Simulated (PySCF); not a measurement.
Gas-phase reaction: Si3O3 + 3 O → 3 SiO2

Computed with PySCF and rigid-rotor harmonic-oscillator thermochemistry at 1 bar. † marks an energy on the PBE0/def2-TZVP geometry and frequencies; other levels use their own. 6-31G* has spherical d functions here. Open shells (unrestricted): O (multiplicity 3, electronic degeneracy 9); the rest are closed-shell singlets. Spin-orbit splitting is ignored; it lowers the true energy and changes the entropy of O. B3LYP is the form with VWN-RPA correlation. Si3O3: computed as isolated molecules; such fragments, hydroxides, amides, oligomers or adducts are transient or little studied in the gas. The harmonic model lacks anharmonicity and excited electronic states, which grow with temperature; levels with a mode under 35 cm⁻¹ are left out. Soft modes under 120 cm⁻¹ make the harmonic entropy rough for Si3O3.

ΔH° and ΔS° at 298 K: B3LYP/6-31G* -701 kJ, -117 J/K; B3LYP/def2-TZVP† -803 kJ, -122 J/K; HF/6-31G* 99 kJ, -119 J/K; HF/def2-TZVP† -1 kJ, -122 J/K.

Problem. With the heat capacities included, give log10 K (1 bar) at 500, 1200, 1400, 1600, 2000 K from B3LYP/6-31G*, B3LYP/def2-TZVP†, HF/6-31G*, HF/def2-TZVP†.

Solution. 
```tsv
T (K)	B3LYP/6-31G*	B3LYP/def2-TZVP†	HF/6-31G*	HF/def2-TZVP†
500	67.0	77.4	-16.7	-6.4
1200	23.7	27.9	-11.3	-7.0
1400	19.3	22.8	-10.8	-7.1
1600	15.9	18.9	-10.4	-7.2
2000	11.2	13.5	-9.9	-7.4
```
